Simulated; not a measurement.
Job for the program: R-B3LYP-D3(BJ)/def2-TZVP on C3H6OSi (SMILES C#CCO[SiH3]).

Input for the program:
```yaml
crystal:
  periodic: [false, false, false]
  atoms:
    - {symbol: C, position_ang: [2.85957915, 0.15922061, -0.84162132]}
    - {symbol: C, position_ang: [1.83726893, -0.08825506, -0.27105308]}
    - {symbol: C, position_ang: [0.56064331, -0.34789471, 0.37051526]}
    - {symbol: O, position_ang: [-0.47806591, 0.23330342, -0.36738229]}
    - {symbol: Si, position_ang: [-2.06656283, 0.25216749, -0.06336054]}
    - {symbol: H, position_ang: [3.77170096, 0.35839458, -1.32048603]}
    - {symbol: H, position_ang: [0.40792019, -1.43437144, 0.44515785]}
    - {symbol: H, position_ang: [0.57849672, 0.06666865, 1.38889421]}
    - {symbol: H, position_ang: [-2.35153691, 0.90093212, 1.22166134]}
    - {symbol: H, position_ang: [-2.60911587, -1.10996998, 0.00313140]}
    - {symbol: H, position_ang: [-2.51032777, 1.00980432, -1.21881396]}
basis:
  gaussian:
    orbitals: def2-TZVP
hamiltonian:
  xc: b3lyp
  dispersion: d3bj
relax: {f_tol: 0.003, max_steps: 120}
scf: {lower_state_search: off}
```

**Question.** What total energy does the run end on?

**Answer.** -482.7160 hartree.

**Question.** How many basis functions does it have, and what does it roughly cost on one machine?

**Answer.** 197 functions; around 110 core-seconds (rough).
